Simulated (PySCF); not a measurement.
# From computed data to an observable: oscillator strength and radiative lifetime

C2H5BFNO, SMILES O1C[C@H](F)B1N.

Coordinates come from a B3LYP-D3(BJ)/def2-SVP optimisation. The structure was generated by enumeration; whether it is a known compound was not checked. One conformer was computed; it need not be the lowest.

PySCF with TDA-PBE/def2-SVPD puts the first singlet state with f over 0.02 at 6.74 eV (vertical), with the transition dipole (-0.552, -0.002, 0.039) in atomic units.

### Question
Find the oscillator strength, the wavelength and the radiative lifetime that this transition would have in vacuum if emission retraced absorption.

### Answer

|μ|² = 0.3062 au, so |μ| = 1.41 D. ΔE = 6.74/27.211 = 0.2477 hartree. f = (2/3) ΔE |μ|² = 0.051 (the program prints 0.051).
λ = 1239.84/6.74 = 184 nm; ν = 54362 cm⁻¹.
Einstein's coefficient A = 0.6670 ν² f s⁻¹ (ν in cm⁻¹) = 1.0e8 s⁻¹, so τ = 1/A = 10 ns. This state is S4; the lower singlets have f = 0.015, 0.015, 0.007. The figure is the radiative limit of this one transition; relaxation, internal conversion, crossing to triplets and a medium change what is measured.
